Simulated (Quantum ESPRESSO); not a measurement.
How a calculation on a (100) slab of KBr (cut from a parent of space group no. 225; 4 atoms in the cell) responds to its settings

```
KBr
1.0
    4.75609     0.00000     0.00000
    0.00000     4.75609     0.00000
    0.00000     0.00000    17.29450
Br K
2 2
Cartesian
  0.00000   0.00000   7.00000
 -2.37805   2.37805  10.29450
  0.00000   0.00000  10.29450
 -2.37805   2.37805   7.00000
```

Base run A: revPBE, PseudoDojo standard norm-conserving (PBE) pseudopotentials (Quantum ESPRESSO), self-consistent single point.

Its settings: ecutwfc = 75 Ry; occupations = smearing; smearing = fd; degauss = 0.0036749 Ry; input_dft = revpbe; potentials = {Br: Br.upf, K: K.upf}; K_POINTS = automatic 7 7 1 0 0 0; conv_thr = 1e-08 Ry; mixing_beta = 0.2.

The starting cell comes from a database of computed structures (which also holds hypothetical and non-ambient phases and stackings), without a prior relaxation at this level. The slab is cut from that crystal, and its faces are unrelaxed. Its lattice was rescaled in the plane by a random factor within 2.5 % of one. Spin polarisation is off, though cut faces can carry moments; a gap of a slab can lie between surface states.

Runs:
- B: ecutwfc: 75 Ry → 50 Ry; pseudopotentials: {Br: Br.upf, K: K.upf} → {Br: br_pbe_v1.4.uspp.F.UPF, K: K.pbe-spn-kjpaw_psl.1.0.0.UPF}; ecutrho: default → 400 Ry
- C: ecutwfc: 75 Ry → 60 Ry; pseudopotentials: {Br: Br.upf, K: K.upf} → {Br: br_pbe_v1.4.uspp.F.UPF, K: K.pbe-spn-kjpaw_psl.1.0.0.UPF}; ecutrho: default → 480 Ry
- D: ecutwfc: 75 Ry → 40 Ry; pseudopotentials: {Br: Br.upf, K: K.upf} → {Br: br_pbe_v1.4.uspp.F.UPF, K: k_pbe_v1.4.uspp.F.UPF}; ecutrho: default → 200 Ry
- E: ecutwfc: 75 Ry → 55 Ry; pseudopotentials: {Br: Br.upf, K: K.upf} → {Br: Br.pbe-n-kjpaw_psl.1.0.0.UPF, K: K.pbe-spn-kjpaw_psl.1.0.0.UPF}; ecutrho: default → 385 Ry
- F: ecutwfc: 75 Ry → 55 Ry; pseudopotentials: {Br: Br.upf, K: K.upf} → {Br: Br.pbe-n-rrkjus_psl.1.0.0.UPF, K: K.pbe-spn-rrkjus_psl.1.0.0.UPF}; ecutrho: default → 385 Ry
- G: ecutwfc: 75 Ry → 80 Ry; potentials: PseudoDojo stringent norm-conserving (PBE)

| run | largest force (eV/Å) | gap on the mesh (eV) | valence electrons |
|---|---|---|---|
| A | 0.157 | 4.416 | 32 |
| B | 0.160 | 4.378 | 32 |
| C | 0.159 | 4.391 | 32 |
| D | 0.160 | 4.401 | 32 |
| E | 0.160 | 4.389 | 32 |
| F | 0.158 | 4.390 | 32 |
| G | 0.160 | 4.400 | 52 |

Run G against A: The largest force moves little (0.157 to 0.160 eV/Å) and the gap on the mesh goes from 4.416 to 4.400 eV.

Run D against A: The largest force moves little (0.157 to 0.160 eV/Å) and the gap on the mesh goes from 4.416 to 4.401 eV.

Run C against A: The largest force moves little (0.157 to 0.159 eV/Å) and the gap on the mesh goes from 4.416 to 4.391 eV.
